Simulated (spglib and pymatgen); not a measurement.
A powder of AlPO4 is hexagonal.

Simulated powder pattern, Co Kα, λ = 1.79026 Å (kinematic, ideal powder, no thermal factors, no anomalous dispersion; the 18 strongest lines at most, above 1 %, up to 2θ = 90°):

```
2θ (°)  I/Imax (%)
------  ----------
23.32           19
25.09          2.4
29.81          100
40.99          3.6
44.29          1.6
47.69          3.2
51.50          4.1
56.47           19
61.92          2.1
67.83          7.0
74.66          1.5
76.97          4.4
77.43          8.9
77.65          1.1
86.44          2.5
88.89          2.7
```

### Question
What lattice and cell parameters give these lines?

### Answer
Centring P, a = 5.1133 Å, b = 5.1133 Å, c = 11.2544 Å, α = 90.00°, β = 90.00°, γ = 120.00°. Lines: 23.32° (1 0 -1 0), 25.09° (1 0 -1 1), 29.81° (1 0 -1 2), 40.99° (1 1 -2 0), 44.29° (1 0 -1 4), 47.69° (2 0 -2 0), 51.50° (2 0 -2 2), 56.47° (1 1 -2 4), 61.92° (2 0 -2 4), 67.83° (2 1 -3 2), 74.66° (3 0 -3 0), 76.97° (2 1 -3 4), 77.43° (2 0 -2 6), 77.65° (3 0 -3 2), 86.44° (3 0 -3 4), 88.89° (2 2 -4 0). The structure behind the pattern has space group P6₄22 (No. 181); the lines alone need not fix it.

Structure: Materials Project mp-560151, relaxed with DFT. Worked out with spglib and pymatgen to 0.01 Å.
